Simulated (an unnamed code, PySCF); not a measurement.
Gas-phase reaction (SMILES): COB(N)N + [H][H] (H2) -> NBN + CO (CH4O); hydrogen cleaves one B-O bond, a model of a ligand-exchange step.

Each molecule is optimised on its own at B3LYP-D3(BJ)/def2-TZVP (unnamed code), one conformer each, not searched for the lowest. Correlated levels leave the core frozen unless marked. Spin-orbit coupling is left out. No relativistic terms. CBS(X,Y): correlation extrapolated as X^-3; Hartree-Fock from the larger set. Thermal terms are rigid-rotor harmonic-oscillator values from B3LYP-D3(BJ) frequencies (unnamed code or PySCF) at 298.15 K and 1 atm. 1 Eh = 627.5095 kcal/mol.

```json
[
 {"species": "COB(N)N", "E, CCSD(T)/CBS(cc-pVTZ,cc-pVQZ) (unnamed code) (Eh)": "-251.75138", "E, B3LYP-D3(BJ)/def2-TZVPD (unnamed code + dftd3) (Eh)": "-252.15369", "H - E (Eh)": "0.10798"},
 {"species": "[H][H] (H2)", "E, CCSD(T)/CBS(cc-pVTZ,cc-pVQZ) (unnamed code) (Eh)": "-1.17450", "E, B3LYP-D3(BJ)/def2-TZVPD (unnamed code + dftd3) (Eh)": "-1.17983", "H - E (Eh)": "0.01336"},
 {"species": "NBN", "E, CCSD(T)/CBS(cc-pVTZ,cc-pVQZ) (unnamed code) (Eh)": "-137.28416", "E, B3LYP-D3(BJ)/def2-TZVPD (unnamed code + dftd3) (Eh)": "-137.52189", "H - E (Eh)": "0.07172"},
 {"species": "CO (CH4O)", "E, CCSD(T)/CBS(cc-pVTZ,cc-pVQZ) (unnamed code) (Eh)": "-115.60979", "E, B3LYP-D3(BJ)/def2-TZVPD (unnamed code + dftd3) (Eh)": "-115.78119", "H - E (Eh)": "0.05533"}
]
```

Question: Work out ΔE and ΔH at 298.15 K at the first level, then ΔH at the second.

Answer: 
1. ΔE = [(-137.28416) + (-115.60979)] - [(-251.75138) + (-1.17450)] = 0.03193 Eh = 20.0 kcal/mol at CCSD(T)/CBS(cc-pVTZ,cc-pVQZ).
2. The terms H - E add up to 0.00571 Eh, so ΔH = (0.03193 + (0.00571))×627.5095 = 23.6 kcal/mol.
3. At B3LYP-D3(BJ)/def2-TZVPD the same steps give ΔE = 19.1 and ΔH = 22.7 kcal/mol, a shift of -0.9 from the first level.
4. These values are not checked against measurement here, since the tables used lack a sound gas-phase enthalpy of formation for at least one species.
